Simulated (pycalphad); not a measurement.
All values are pycalphad results on the COST 507 light-alloy database (1999) (1 atm), not direct measurements. These are 1990s assessments: newer ones move some temperatures and phases. Amounts are mole fractions of atoms. Kinetics are ignored, which matters at the lower temperatures.

Problem. Give the equilibrium state of W-4.442Ti (wt.%) at 550 K.

Solution. bcc, fraction 1.000, with 4.4 Ti wt.%; hcp, fraction 0.000, with >99.99 Ti wt.%.

Problem. Give the equilibrium state of W-4.442Ti (wt.%) at 3350 K.

Solution. bcc, fraction 0.606, with 1.7 Ti wt.%; liquid, fraction 0.394, with 9.5 Ti wt.%.
